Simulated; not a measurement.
# Habitual settings against a tight run: LaSi2Ru3 (P1, 6 atoms in the cell)

Self-consistent single point.

```
CELL_PARAMETERS angstrom
      5.79927     0.00000     0.00000
     -2.89963     5.02231     0.00000
      0.00000     0.00000     3.49226
ATOMIC_POSITIONS crystal
  La 0.99577 0.99944 0.03063
  Si 0.32945 0.64507 0.00744
  Si 0.63885 0.32554 0.99694
  Ru 0.01413 0.50626 0.46176
  Ru 0.51462 0.01661 0.52120
  Ru 0.50717 0.50708 0.48203
```

Method: LDA (PW92), PAW files made with PBE (plane waves).

Base settings: basis.ecutwfc = 30.9 Ry; kpoints.mp_grid.grid = 5 5 7; hamiltonian.xc = lda; hamiltonian.pseudopotentials = {kind: paw} (the program's default PAW files); scf.occupations.method = cold; scf.occupations.width = 0.0037 Ry.

Tight run (finer mesh or higher cutoff; not a proven limit): basis.ecutwfc: 30.9 Ry → 43.4 Ry; kpoints.mp_grid.grid: 5 5 7 → 7 7 10; scf.convergence.dr2_threshold: default (1e-07 eV) → 1e-09 eV. It gave Fermi level (on the code's own zero) 15.41 eV; pressure -7.09 GPa; largest force (vector length) 1.918 eV/Å.

Quick runs, as changes from the base:
- A: the base itself
- B: basis.ecutwfc: 30.9 Ry → 21.7 Ry; kpoints.mp_grid.grid: 5 5 7 → 4 4 4; scf.occupations.method: cold → gaussian; scf.occupations.width: 0.0037 Ry → 0.0367 Ry; kpoints.mp_grid.shift: default → 0.5 0.5 0.5
- C: basis.ecutwfc: 30.9 Ry → 18.4 Ry; kpoints.mp_grid.grid: 5 5 7 → 3 3 3
- D: basis.ecutwfc: 30.9 Ry → 18.4 Ry; kpoints.mp_grid.grid: 5 5 7 → 6 6 6; scf.convergence.dr2_threshold: default (1e-07 eV) → 0.001 eV
- E: basis.ecutwfc: 30.9 Ry → 15.4 Ry; kpoints.mp_grid.grid: 5 5 7 → 4 4 4; hamiltonian.xc: lda → pbesol; scf.occupations.method: cold → methfessel_paxton; scf.occupations.width: 0.0037 Ry → 0.0147 Ry [PBEsol]

Energies are extrapolated to zero smearing width, which holds to low order in the width alone.

Dashes: energy of E, another energy zero.

† marks runs with another functional, U, potentials or spin treatment: their distance from the tight run is not a convergence error alone.

The count of work is k-points × plane waves × bands × iterations; it is no time. 

Pressures in the table are the program's without its Pulay estimate, at a fixed set of plane waves; the tight run's value above holds the estimate.

The starting cell comes from a database of computed structures (which also holds hypothetical and non-ambient phases and stackings), without a prior relaxation at this level. Its atoms were displaced at random from the sites of space group no. 191. Spin polarisation is off. In the base run, with a pressure of about -7 GPa the cell is away from its equilibrium volume at this level. In the base run, forces exceed 1 eV/Å.

```
run  energy less tight (meV/atom)  pressure less tight (GPa)  largest miss in a force vector (eV/Å)  count of work / tight
---  ----------------------------  -------------------------  -------------------------------------  ---------------------
A                            -2.2                      -0.10                                  0.076                   0.19
B                            96.6                      -7.30                                  0.155                  0.041
C                           556.7                     -33.01                                  0.285                  0.017
D                           605.8                     -32.48                                  0.106                  0.095
E†                              –                     -97.00                                  0.236                  0.020
```

Among the runs at the tight run's level, the energy misses run from 2.2 to 605.8 meV/atom.

Left out of this page: 1 run of the series outside the window shown, repeating another row's setting, or not comparable.

Keys are those of the program.
